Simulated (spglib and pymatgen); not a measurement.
Tb3InN in Pm-3m

Space group Pm-3m (No. 221); a = 4.8258 Å, b = 4.8258 Å, c = 4.8258 Å, α = 90.00°, β = 90.00°, γ = 90.00°

```tsv
atom	site	symmetry	x	y	z
Tb	3c	4/mm.m	0.0000	0.5000	0.5000
In	1a	m-3m	0.0000	0.0000	0.0000
N	1b	m-3m	0.5000	0.5000	0.5000
```

Problem. List all atoms of the conventional cell.

Solution. 5 atoms, in fractional coordinates:

| atom | x | y | z |
|---|---|---|---|
| Tb | 0.0000 | 0.5000 | 0.5000 |
| Tb | 0.5000 | 0.0000 | 0.5000 |
| Tb | 0.5000 | 0.5000 | 0.0000 |
| In | 0.0000 | 0.0000 | 0.0000 |
| N | 0.5000 | 0.5000 | 0.5000 |

The structure is the DFT-relaxed one (GGA, GGA+U or r2SCAN) of Materials Project entry mp-19769. (spglib and pymatgen; tolerance 0.01 Å.)
